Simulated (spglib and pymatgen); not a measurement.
**TaBe₃ structure problem**

```cif
data_Be27Ta9
_chemical_formula_sum 'Ta9 Be27'
_space_group_name_H-M_alt 'R-3m :H'
_space_group_IT_number 166
_space_group_name_Hall '-R 3 2"'
_cell_length_a 4.54972
_cell_length_b 4.54972
_cell_length_c 20.90146
_cell_angle_alpha 90.000
_cell_angle_beta 90.000
_cell_angle_gamma 120.000
loop_
_atom_site_label
_atom_site_type_symbol
_atom_site_symmetry_multiplicity
_atom_site_Wyckoff_symbol
_atom_site_fract_x
_atom_site_fract_y
_atom_site_fract_z
_atom_site_occupancy
Ta1 Ta 6 c 0.00000 0.00000 0.14009 1
Ta2 Ta 3 a 0.00000 0.00000 0.00000 1
Be1 Be 18 h 0.50279 0.00558 0.08104 1
Be2 Be 6 c 0.00000 0.00000 0.33442 1
Be3 Be 3 b 0.00000 0.00000 0.50000 1
```

Problem. List the strongest reflections for Mo Kα radiation (λ = 0.71073 Å).

Solution. Simulated powder pattern, Mo Kα, λ = 0.71073 Å (kinematic, ideal powder, no thermal factors, no anomalous dispersion; the 30 strongest lines at most, above 1 %, up to 2θ = 45°):

```csv
2θ (°),I/Imax (%),hkl
5.85,13,(0003)
10.53,100,(1 0 -1 1)
11.06,6.6,(0 1 -1 2)
11.71,22,(0006)
12.97,9.2,(1 0 -1 4)
17.18,60,(1 0 -1 7)
17.97,56,(1 1 -2 0)
18.79,34,(0 1 -1 8)
18.92,5.6,(1 1 -2 3)
20.88,23,(0 2 -2 1)
21.51,38,(1 1 -2 6)
24.96,19,(0 2 -2 7)
26.11,12,(2 0 -2 8)
27.62,5.7,(1 0 -1 13)
27.68,17,(2 1 -3 1)
29.49,13,(0 1 -1 14)
30.93,24,(2 1 -3 7)
31.40,12,(3 0 -3 0)
31.88,15,(1 2 -3 8)
33.15,4.2,(0 2 -2 13)
33.62,10,(3 0 -3 6)+(0 3 -3 6)
34.75,8.8,(2 0 -2 14)
34.80,13,(1 1 -2 15)
36.41,8.7,(2 2 -4 0)
38.01,6.5,(1 3 -4 1)
38.37,5.3,(2 2 -4 6)
39.39,11,(1 2 -3 14)
40.52,10,(1 3 -4 7)
41.28,6.6,(3 1 -4 8)
43.66,6.1,(3 0 -3 15)+(0 3 -3 15)
```

Coordinates from mp-1102049 of the Materials Project (computed, not measured). Analysis: spglib and pymatgen, 0.01 Å.
